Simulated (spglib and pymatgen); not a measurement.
Space group P-3m1 (No. 164); a = b = 4.124 Å, c = 5.312 Å, α = β = 90.00°, γ = 120.00°

```csv
atom,site,symmetry,x,y,z
Ni,1a,-3m.,0.0000,0.0000,0.0000
Sn,2d,3m.,0.3333,0.6667,0.2103
Au,1b,-3m.,0.0000,0.0000,0.5000
```

### Question
Describe the stacking of atomic layers parallel to (012) and the surface mesh of an ideal cut.

### Answer
Surface mesh 4.124 Å × 8.902 Å, angle 90.0°, area 36.71 Å². The stacking repeats (up to a lateral shift) every 2.131 Å. Layers (atoms within 0.1 Å grouped), per mesh:

```
layer  height (Å)  atoms  gap to next (Å)
-----  ----------  -----  ---------------
1            0.00     Sn             0.19
2            0.19  Au Ni             0.19
3            0.37     Sn             1.76
```

Coordinates from mp-1206638 of the Materials Project (computed, not measured). (spglib and pymatgen; tolerance 0.01 Å.)
